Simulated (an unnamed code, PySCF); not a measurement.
Reaction (SMILES): CC(=O)O → [CH2]C(=O)O + H atom (the C-H bond at the site shown breaks; other sites are not compared here)
Each molecule is optimised on its own at B3LYP-D3(BJ)/def2-TZVP (unnamed code), one conformer each, not searched for the lowest.
Geometry of the first species:
```xyz
8

C     -0.0002     0.1555     0.0020
O      0.1796     1.3444     0.0215
O     -1.2408    -0.3915    -0.0081
H     -1.8728     0.3444     0.0037
C      1.0672    -0.8999    -0.0128
H      2.0452    -0.4283    -0.0186
H      0.9651    -1.5397     0.8649
H      0.9497    -1.5333    -0.8929
```
Charge 0, spin multiplicity 1.

Wanted: bond dissociation energy (0 K, with B3LYP-D3(BJ) harmonic zero-point energies from PySCF), in kcal/mol. Correlated levels leave the core frozen unless marked. Open shells are spin-unrestricted. No spin-orbit coupling. No relativistic terms. CBS marks a two-point X^-3 extrapolation of the correlation energy; Hartree-Fock from the larger set. [CCSD(T)-MP2]/basis is that difference in the basis named.

```tsv
level	program	bond dissociation energy (kcal/mol)
HF-D3(BJ)/def2-TZVPD	PySCF + dftd3	?
PBE0/def2-TZVP	unnamed code	?
r2SCANh/def2-TZVPD	unnamed code	91.6
LC-wPBE-D3(BJ)/def2-TZVPD	unnamed code + dftd3	?
CCSD/STO-3G	unnamed code	109.5
RI-MP2/CBS(cc-pVTZ,cc-pVQZ)+[CCSD(T)-MP2]/cc-pVTZ	unnamed code	98.3
```

Complete the blanks.


- HF-D3(BJ)/def2-TZVPD, bond dissociation energy (kcal/mol): 73.8
- PBE0/def2-TZVP, bond dissociation energy (kcal/mol): 93.2
- LC-wPBE-D3(BJ)/def2-TZVPD, bond dissociation energy (kcal/mol): 93.9
